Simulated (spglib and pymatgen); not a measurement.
## YFe$_{5}$: a form to analyse

```yaml
crystal:
  lattice:
    - [5.14187, 0.00000, 0.00000]
    - [-2.57093, 4.45299, 0.00000]
    - [0.00000, 0.00000, 3.91679]
  atoms:
    - { symbol: Y, position: [0.00000, 0.00000, 0.00000] }
    - { symbol: Fe, position: [0.33333, 0.66667, 0.00000] }
    - { symbol: Fe, position: [0.66667, 0.33333, 0.00000] }
    - { symbol: Fe, position: [0.50000, 0.00000, 0.50000] }
    - { symbol: Fe, position: [0.50000, 0.50000, 0.50000] }
    - { symbol: Fe, position: [0.00000, 0.50000, 0.50000] }
```

Problem. Compute the reciprocal basis b1, b2, b3 (a_i·b_j = 2π δ_ij).

Solution. rows in 1/Å:
```
1.2220  0.7055  0.0000
0.0000  1.4110  0.0000
0.0000  0.0000  1.6042
```

Zone volume 2.766 Å⁻³.

Problem. Reduce the Γ-centred 8×8×9 Monkhorst–Pack mesh by symmetry and time reversal: how many points are left?

Solution. 50 of 576.

Problem. Which high-symmetry points and path would a band plot use?

Solution. This is not unique; one that fits is the path of Hinuma et al. (seekpath, lattice type hP2): Γ–M, M–K, K–Γ, Γ–A, A–L, L–H, H–A, L–M, H–K.

```json
[
 {"point": "Γ", "k1": "0.0000", "k2": "0.0000", "k3": "0.0000"},
 {"point": "M", "k1": "0.5000", "k2": "0.0000", "k3": "0.0000"},
 {"point": "K", "k1": "0.3333", "k2": "0.3333", "k3": "0.0000"},
 {"point": "A", "k1": "0.0000", "k2": "0.0000", "k3": "0.5000"},
 {"point": "L", "k1": "0.5000", "k2": "0.0000", "k3": "0.5000"},
 {"point": "H", "k1": "0.3333", "k2": "0.3333", "k3": "0.5000"}
]
```

The structure is the DFT-relaxed one (GGA, GGA+U or r2SCAN) of Materials Project entry mp-11385. Worked out with spglib and pymatgen to 0.01 Å.
